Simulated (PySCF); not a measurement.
PySCF job for B(H)(F)(vinyl) (C₂H₄BF), SMILES C=CBF, TDDFT-PBE0/def2-SVPD. Geometry: B3LYP-D3(BJ)/def2-SVP. The values are those of a single conformer.

```python
import numpy as np
from pyscf import gto, scf, dft, tdscf

mol = gto.M(
    atom='''
    B    -0.43175622   -0.63637520    0.00000000
    H    -1.64168431   -0.59308269   -0.00000000
    F     0.13563827   -1.83847771    0.00000000
    C     0.43866616    0.64100976   -0.00000000
    C    -0.13432116    1.85791123    0.00000000
    H     1.53417495    0.57211904    0.00000001
    H     0.44442542    2.78830236    0.00000000
    H    -1.22494937    1.96731078    0.00000000
    ''',
    basis='def2-SVPD',
    charge=0,
    spin=0,
    symmetry=True,
    max_memory=1600,
    verbose=4,
)
mf = dft.RKS(mol, xc='pbe0').density_fit(auxbasis='def2-universal-jkfit')
mf.grids.level = 3
mf.conv_tol = 1e-9
mf.max_cycle = 100
mf.kernel()
mf.grids = dft.Grids(mol).set(level=1).build(with_non0tab=True)  # coarser grid for the response kernel
td = tdscf.TDDFT(mf)
td.singlet = True
td.nstates = 10
td.conv_tol = 1e-4
td.kernel(x0=td.get_init_guess(mf, 15))
td.analyze()
tt = tdscf.TDA(mf)
tt.singlet = False
tt.nstates = 4
tt.conv_tol = 1e-4
tt.kernel(x0=tt.get_init_guess(mf, 9))
tt.analyze(verbose=3)
```

Log of the run:

```
PySCF version 2.14.0

[INPUT] verbose = 4
[INPUT] num. atoms = 8
[INPUT] num. electrons = 30
[INPUT] charge = 0
[INPUT] spin (= nelec alpha-beta = 2S) = 0
[INPUT] symmetry True subgroup None
[INPUT] Mole.unit = angstrom
[INPUT] Symbol           X                Y                Z      unit          X                Y                Z       unit  Magmom
[INPUT]  1 B     -0.431756220000  -0.636375200000   0.000000000000 AA   -0.815901008377  -1.202574840465   0.000000000000 Bohr   0.0
[INPUT]  2 H     -1.641684310000  -0.593082690000   0.000000000000 AA   -3.102333728896  -1.120763853320   0.000000000000 Bohr   0.0
[INPUT]  3 F      0.135638270000  -1.838477710000   0.000000000000 AA    0.256319182310  -3.474219358018   0.000000000000 Bohr   0.0
[INPUT]  4 C      0.438666160000   0.641009760000   0.000000000000 AA    0.828958902515   1.211332889573   0.000000000000 Bohr   0.0
[INPUT]  5 C     -0.134321160000   1.857911230000   0.000000000000 AA   -0.253830205134   3.510943388454   0.000000000000 Bohr   0.0
[INPUT]  6 H      1.534174950000   0.572119040000   0.000000010000 AA    2.899170482668   1.081148296249   0.000000018897 Bohr   0.0
[INPUT]  7 H      0.444425420000   2.788302360000   0.000000000000 AA    0.839842326595   5.269127812878   0.000000000000 Bohr   0.0
[INPUT]  8 H     -1.224949370000   1.967310780000   0.000000000000 AA   -2.314818825759   3.717678576104   0.000000000000 Bohr   0.0

nuclear repulsion = 95.723696014704
point group symmetry = Cs
symmetry origin: [1.25981742e-09 2.51963487e-09 6.29908708e-10]
symmetry axis x: [1.00000000e+00 1.47217832e-09 1.68455465e-09]
symmetry axis y: [ 1.47217832e-09 -1.00000000e+00 -8.42029525e-11]
symmetry axis z: [-1.68455465e-09 -8.42029313e-11  1.00000000e+00]
num. orbitals of irrep A' = 82
num. orbitals of irrep A" = 33
number of shells = 49
number of NR pGTOs = 163
number of NR cGTOs = 115
basis = def2-SVPD
ecp = {}


[settings echo left out]
init E= -203.1310185155
HOMO (A") = -0.339595650322114  LUMO (A") = -0.12873809850231  gap/eV = 5.73773
cycle= 1 E= -202.928489033113  delta_E= 0.203  |g|= 0.428  |ddm|= 3.76
HOMO (A") = -0.278336098147175  LUMO (A") = -0.0421534226102979  gap/eV = 6.42686
cycle= 2 E= -202.897711299025  delta_E= 0.0308  |g|= 0.62  |ddm|= 0.993
HOMO (A") = -0.306304085600417  LUMO (A") = -0.0597649452632429  gap/eV = 6.70867
cycle= 3 E= -202.964670262491  delta_E= -0.067  |g|= 0.061  |ddm|= 0.537
HOMO (A") = -0.318502141100182  LUMO (A") = -0.0667241302712744  gap/eV = 6.85123
cycle= 4 E= -202.965452716884  delta_E= -0.000782  |g|= 0.0207  |ddm|= 0.083
HOMO (A") = -0.314861442711777  LUMO (A") = -0.0648701385520742  gap/eV = 6.80261
cycle= 5 E= -202.965563362924  delta_E= -0.000111  |g|= 0.00547  |ddm|= 0.0286
HOMO (A") = -0.314785189439157  LUMO (A") = -0.0646910441733117  gap/eV = 6.80541
cycle= 6 E= -202.965570743369  delta_E= -7.38e-06  |g|= 0.0023  |ddm|= 0.00784
HOMO (A") = -0.314902425308497  LUMO (A") = -0.0646932092391804  gap/eV = 6.80854
cycle= 7 E= -202.965572053826  delta_E= -1.31e-06  |g|= 0.000263  |ddm|= 0.0026
HOMO (A") = -0.314907956626304  LUMO (A") = -0.0647171640440018  gap/eV = 6.80804
cycle= 8 E= -202.965572072881  delta_E= -1.91e-08  |g|= 4.47e-05  |ddm|= 0.000548
HOMO (A") = -0.314903875562491  LUMO (A") = -0.0647106692866074  gap/eV = 6.80810
cycle= 9 E= -202.965572073348  delta_E= -4.67e-10  |g|= 8.49e-06  |ddm|= 7.85e-05
HOMO (A") = -0.314904795828915  LUMO (A") = -0.0647122934450917  gap/eV = 6.80808
Extra cycle  E= -202.965572073344  delta_E= 4.09e-12  |g|= 9.48e-06  |ddm|= 3.27e-05
converged SCF energy = -202.965572073344
tot grids = 30728


******** <class 'pyscf.tdscf.rks.TDDFT'> for <class 'pyscf.df.df_jk.DFSymAdaptedRKS'> ********
nstates = 10 singlet
deg_eia_thresh = 1.000e-03
wfnsym = None
conv_tol = 0.0001
eigh lindep = 1e-12
eigh level_shift = 0
eigh max_cycle = 100


Excitation energies (eV)
[5.46837468 6.42400291 7.38873017 8.11977711 8.23978831 8.40227039
 8.63560082 8.79197409 8.8450024  8.85547809]

** Singlet excitation energies and oscillator strengths **
Excited State   1:   A"      5.46837 eV    226.73 nm  f=0.0011
      14 -> 16        0.70446
Excited State   2:   A'      6.42400 eV    193.00 nm  f=0.3243
      15 -> 16        0.69419
      15 -> 18        0.10728
Excited State   3:   A"      7.38873 eV    167.80 nm  f=0.0023
      13 -> 16       -0.69005
      14 -> 18       -0.10277
Excited State   4:   A"      8.11978 eV    152.69 nm  f=0.0014
      12 -> 16       -0.65305
      15 -> 17        0.21670
Excited State   5:   A"      8.23979 eV    150.47 nm  f=0.0739
      12 -> 16       -0.22794
      15 -> 17       -0.59954
      15 -> 19        0.27156
Excited State   6:   A"      8.40227 eV    147.56 nm  f=0.0048
      13 -> 16       -0.10955
      14 -> 18        0.68744
Excited State   7:   A"      8.63560 eV    143.57 nm  f=0.0054
      15 -> 17        0.29180
      15 -> 19        0.63561
Excited State   8:   A'      8.79197 eV    141.02 nm  f=0.0254
      14 -> 17        0.54754
      14 -> 19        0.14862
      15 -> 18       -0.40943
Excited State   9:   A'      8.84500 eV    140.17 nm  f=0.0814
      14 -> 17        0.41126
      15 -> 18        0.54755
Excited State  10:   A"      8.85548 eV    140.01 nm  f=0.0013
      15 -> 20        0.69226

** Transition electric dipole moments (AU) **
state          X           Y           Z        Dip. S.      Osc.
  1        -0.0000     -0.0000     -0.0921      0.0085      0.0011
  2        -0.0057      1.4354     -0.0000      2.0605      0.3243
  3         0.0000      0.0000      0.1132      0.0128      0.0023
  4         0.0000      0.0000     -0.0854      0.0073      0.0014
  5        -0.0000      0.0000      0.6049      0.3659      0.0739
  6        -0.0000     -0.0000     -0.1523      0.0232      0.0048
  7         0.0000     -0.0000     -0.1590      0.0253      0.0054
  8        -0.2669      0.2157      0.0000      0.1178      0.0254
  9         0.5347     -0.2999     -0.0000      0.3758      0.0814
 10        -0.0000     -0.0000      0.0784      0.0061      0.0013

** Transition velocity dipole moments (imaginary part, AU) **
state          X           Y           Z        Dip. S.      Osc.
  1         0.0000      0.0000     -0.0180      0.0003      0.0011
  2        -0.0013      0.3363      0.0000      0.1131      0.3193
  3         0.0000      0.0000      0.0323      0.0010      0.0026
  4        -0.0000     -0.0000     -0.0338      0.0011      0.0026
  5        -0.0000     -0.0000      0.2112      0.0446      0.0982
  6         0.0000      0.0000     -0.0502      0.0025      0.0054
  7         0.0000      0.0000     -0.0591      0.0035      0.0073
  8        -0.0824      0.0686      0.0000      0.0115      0.0237
  9         0.1759     -0.0962      0.0000      0.0402      0.0824
 10         0.0000      0.0000      0.0260      0.0007      0.0014

** Transition magnetic dipole moments (imaginary part, AU) **
state          X           Y           Z
  1         0.0502      0.3361      0.0000
  2         0.0000     -0.0000     -0.1717
  3         0.2466     -1.5274      0.0000
  4         1.1149      0.0046     -0.0000
  5        -0.2119      0.0795     -0.0000
  6        -0.6812      1.2002      0.0000
  7         0.2680      0.0224      0.0000
  8         0.0000     -0.0000      0.0754
  9        -0.0000     -0.0000      0.7919
 10        -0.0502      0.0383      0.0000


******** <class 'pyscf.tdscf.rks.TDA'> for <class 'pyscf.df.df_jk.DFSymAdaptedRKS'> ********
nstates = 4 triplet
deg_eia_thresh = 1.000e-03
wfnsym = None
conv_tol = 0.0001
eigh lindep = 1e-12
eigh level_shift = 0
eigh max_cycle = 100


Excitation energies (eV)
[3.76551033 4.96136441 6.69391684 7.35060866]

** Triplet excitation energies and oscillator strengths **
Excited State   1:   A'      3.76551 eV    329.26 nm  f=0.0000
Excited State   2:   A"      4.96136 eV    249.90 nm  f=0.0000
Excited State   3:   A"      6.69392 eV    185.22 nm  f=0.0000
Excited State   4:   A'      7.35061 eV    168.67 nm  f=0.0000
```

The calculation finished and met its thresholds.

Cost: very roughly 70 core-seconds.
